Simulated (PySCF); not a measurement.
Gas-phase reaction: 2 GeCl₃ + 4 HCl ⇌ 2 GeH₂Cl₂ + 3 Cl₂

Computed with PySCF and rigid-rotor harmonic-oscillator thermochemistry at 1 bar. † marks an energy on the PBE0/def2-TZVP geometry and frequencies; other levels use their own. MP2 and CCSD(T) freeze the core. 6-31G* has spherical d functions here. Open shells (unrestricted): GeCl₃ (multiplicity 2); the rest are closed-shell singlets. B3LYP is the form with VWN-RPA correlation. Ge: all electrons, no relativistic terms. GeCl₃: computed as isolated molecules; such fragments, hydroxides, amides, oligomers or adducts are transient or little studied in the gas. MP2 isn't extrapolated to the basis-set limit; its ΔH°(298 K) is 505.3 kJ in def2-SVP and 462.1 kJ in def2-TZVPP. CCSD(T) isn't extrapolated to the basis-set limit. The harmonic model lacks anharmonicity and excited electronic states, which grow with temperature; levels with a mode under 35 cm⁻¹ are left out.

```csv
level,"ΔE electronic, kJ","ΔH°(298 K), kJ","ΔS°(298 K), J/K","ΔG°(2000 K), kJ"
B3LYP/6-31G*,433,437,-151,744
BLYP/def2-TZVP†,426,429,-149,735
CCSD(T)/def2-SVP†,470,474,-149,779
M06-2X/def2-TZVP†,441,444,-149,750
MP2/def2-SVP†,502,505,-149,811
PBE/def2-SVP,449,451,-151,756
PBE/def2-TZVP†,415,419,-149,724
PBE0/def2-QZVP†,428,432,-149,737
r2SCAN/def2-TZVP†,449,453,-149,759
LDA/def2-TZVP†,384,387,-149,693
ωB97X-V/def2-TZVP†,402,406,-149,711
```
ΔH° is lowest at LDA/def2-TZVP† and highest at MP2/def2-SVP†. No reference value is set beside these.
